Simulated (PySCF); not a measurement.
Gas-phase reaction: 2 CH3CCl3 + C2H6 = 6 Cl + 2 C3H6 (propylene)

Method: PySCF energies plus ideal-gas RRHO corrections (1 bar). † marks an energy on the PBE0/def2-TZVP geometry and frequencies; other levels use their own. CCSD(T) freezes the core. Open shells (unrestricted): Cl (multiplicity 2); the rest are closed-shell singlets. Spin-orbit splitting is ignored; it lowers the true energy and changes the entropy of Cl. CCSD(T) isn't extrapolated to the basis-set limit.

```csv
level,"ΔH°(298 K), kJ"
BLYP/def2-TZVP†,___
CCSD(T)/def2-TZVPP†,___
M06-2X/def2-TZVP†,___
PBE/def2-TZVP†,1208
PBE0/def2-QZVP†,1159
PBE0/def2-TZVP,1162
```

Problem. What belongs in the gaps?

Solution. 
- BLYP/def2-TZVP†, ΔH°(298 K), kJ: 1022
- CCSD(T)/def2-TZVPP†, ΔH°(298 K), kJ: 1085
- M06-2X/def2-TZVP†, ΔH°(298 K), kJ: 1160
